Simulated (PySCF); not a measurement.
Gas-phase reaction: SnCl2 + SnH4 ⇌ 2 SnH2 + Cl2

Method: PySCF energies (xtb for GFN2) plus ideal-gas RRHO corrections (1 bar). † marks an energy on the PBE0/def2-TZVP geometry and frequencies; other levels use their own. MP2 and CCSD(T) freeze the core. All species are closed-shell singlets. B3LYP is the form with VWN-RPA correlation. Sn: scalar-relativistic def2 core potential, no spin-orbit coupling. SnH2: computed as isolated molecules; such fragments, hydroxides, amides, oligomers or adducts are transient or little studied in the gas. MP2 isn't extrapolated to the basis-set limit; its ΔH°(298 K) is 560.4 kJ in def2-SVP and 560.1 kJ in def2-TZVPP. CCSD(T) isn't extrapolated to the basis-set limit; its ΔH°(298 K) is 524.5 kJ in def2-SVP and 531.2 kJ in def2-TZVPP. The harmonic model lacks anharmonicity and excited electronic states, which grow with temperature; levels with a mode under 35 cm⁻¹ are left out. Soft modes under 120 cm⁻¹ make the harmonic entropy rough for SnCl2.

| level | ΔE electronic, kJ | ΔH°(298 K), kJ | ΔS°(298 K), J/K | ΔG°(1600 K), kJ |
|---|---|---|---|---|
| B3LYP/def2-TZVP† | 524 | 510 | 147 | 280 |
| CCSD(T)/def2-SVP† | 539 | 524 | 147 | 295 |
| GFN2-xTB | 377 | 357 | 148 | 122 |
| MP2/def2-SVP† | 575 | 560 | 147 | 331 |
| PBE0/def2-QZVP† | 548 | 533 | 147 | 304 |
| PBE0/def2-SVP† | 561 | 547 | 147 | 317 |
| PBE0/def2-TZVP | 547 | 533 | 147 | 303 |
| r2SCAN/def2-TZVP† | 568 | 553 | 147 | 324 |
| LDA/def2-TZVP† | 570 | 555 | 147 | 326 |
| ωB97M-V/def2-TZVP† | 545 | 531 | 147 | 301 |
ΔH° is lowest at GFN2-xTB and highest at MP2/def2-SVP†. No reference value is set beside these.
